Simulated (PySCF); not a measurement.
Gas-phase reaction: 2 GeH₃F + 2 F → 2 GeF₂ + 3 H₂

Computed with PySCF and rigid-rotor harmonic-oscillator thermochemistry at 1 bar. † marks an energy on the PBE0/def2-TZVP geometry and frequencies; other levels use their own. MP2 freezes the core. Open shells (unrestricted): F (multiplicity 2, electronic degeneracy 6); the rest are closed-shell singlets. Spin-orbit splitting is ignored; it lowers the true energy and changes the entropy of F. Ge: all electrons, no relativistic terms. MP2 isn't extrapolated to the basis-set limit; its ΔH°(298 K) is -679.8 kJ in def2-SVP and -749.9 kJ in def2-TZVPP. The harmonic model lacks anharmonicity and excited electronic states, which grow with temperature; levels with a mode under 35 cm⁻¹ are left out.

ΔH° and ΔS° at 298 K: HF/def2-TZVP† -429 kJ, 108 J/K; MP2/def2-SVP† -680 kJ, 108 J/K; PBE/def2-SVP -772 kJ, 110 J/K.

Question: With the heat capacities included, give log10 K (1 bar) at 500, 1000, 1400, 1800, 2000 K from HF/def2-TZVP†, MP2/def2-SVP†, PBE/def2-SVP.

Answer: 
```tsv
T (K)	HF/def2-TZVP†	MP2/def2-SVP†	PBE/def2-SVP
500	50.7	76.9	86.6
1000	28.6	41.6	46.5
1400	22.1	31.5	35.0
1800	18.5	25.7	28.5
2000	17.2	23.7	26.2
```
